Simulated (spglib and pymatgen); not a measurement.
Space group P-62m (No. 189); a = 6.8116 Å, b = 6.8116 Å, c = 3.2554 Å, α = 90.00°, β = 90.00°, γ = 120.00°

```
atom  site  symmetry       x       y       z
----  ----  --------  ------  ------  ------
Ta      3g       m2m  0.5996  0.5996  0.5000
Si      2c      -6..  0.3333  0.6667  0.0000
Si      1b      -62m  0.0000  0.0000  0.5000
Re      3f       m2m  0.2612  0.2612  0.0000
```

Decompose the zone-centre vibrations into irreducible representations and say which are IR or Raman active.

Point group -6m2, 9 atoms in the primitive cell, 27 modes. Γ = 2A1' + 2A2' + 7E' + A1'' + 4A2'' + 2E''. Acoustic: E' + A2''. IR active: 6E' + 3A2''. Raman active: 2A1' + 6E' + 2E''. Silent: 2A2' + A1''. (Labels as in phonopy's character tables, standard setting.)

Coordinates from mp-1079158 of the Materials Project (computed, not measured). By spglib and pymatgen, symprec 0.01 Å.
